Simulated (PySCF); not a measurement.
Computed IR spectrum (relative IR intensity) of a molecule C₄H₈Si. The structure is a stationary point at ωB97X-D3(BJ)/def2-SVP. One conformer was computed; it need not be the lowest. Calculation: ωB97X-D3(BJ)/def2-SVP run with PySCF. Frequencies are harmonic and unscaled.

ν (cm⁻¹): 532 (w), 616 (w), 689 (w), 737 (w), 878 (vs), 955 (m), 1012 (m), 1021 (w), 1054 (vw), 1431 (w), 1709 (w), 2237 (s), 3144 (w), 3168 (vw), 3239 (w) (against the strongest line: vs over 80 %, s over 45 %, m over 15 %, w over 4 %, vw less)

Q: Which structure fits?
(A) C=C=C[SiH2]C
(B) C=C[SiH2]C=C
(C) C=C/C=C/[SiH3]
(D) C#CCC[SiH3]

A: B, C=C[SiH2]C=C
